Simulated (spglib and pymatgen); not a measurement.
```cif
data_As16Au8Gd8
_chemical_formula_sum 'Gd8 As16 Au8'
_space_group_name_H-M_alt 'Cmce'
_space_group_IT_number 64
_space_group_name_Hall '-C 2ac 2'
_cell_length_a 5.72963
_cell_length_b 5.71575
_cell_length_c 20.50422
_cell_angle_alpha 90.000
_cell_angle_beta 90.000
_cell_angle_gamma 90.000
loop_
_space_group_symop_operation_xyz
  'x, y, z'
  '-x, -y, -z'
  '-x+1/2, -y, z+1/2'
  'x+1/2, y, -z+1/2'
  'x, -y, -z'
  '-x, y, z'
  '-x+1/2, y, -z+1/2'
  'x+1/2, -y, z+1/2'
  'x+1/2, y+1/2, z'
  '-x+1/2, -y+1/2, -z'
  '-x, -y+1/2, z+1/2'
  'x, y+1/2, -z+1/2'
  'x+1/2, -y+1/2, -z'
  '-x+1/2, y+1/2, z'
  '-x, y+1/2, -z+1/2'
  'x, -y+1/2, z+1/2'
loop_
_atom_site_label
_atom_site_type_symbol
_atom_site_symmetry_multiplicity
_atom_site_Wyckoff_symbol
_atom_site_fract_x
_atom_site_fract_y
_atom_site_fract_z
_atom_site_occupancy
Gd1 Gd 8 f 0.00000 0.26279 0.38277 1
As1 As 8 f 0.00000 0.26303 0.15468 1
As2 As 8 d 0.27275 0.00000 0.00000 1
Au1 Au 8 e 0.25000 0.01590 0.25000 1
```

Q: Do the factor-group analysis of the Γ-point phonons.

A: Point group mmm, 16 atoms in the primitive cell, 48 modes. Γ = 6Ag + 6B1g + 5B2g + 7B3g + 4Au + 8B1u + 7B2u + 5B3u. Acoustic: B1u + B2u + B3u. IR active: 7B1u + 6B2u + 4B3u. Raman active: 6Ag + 6B1g + 5B2g + 7B3g. Silent: 4Au. (Labels as in phonopy's character tables, standard setting.)

The structure is the DFT-relaxed one (GGA, GGA+U or r2SCAN) of Materials Project entry mp-1189241. (spglib and pymatgen; tolerance 0.01 Å.)
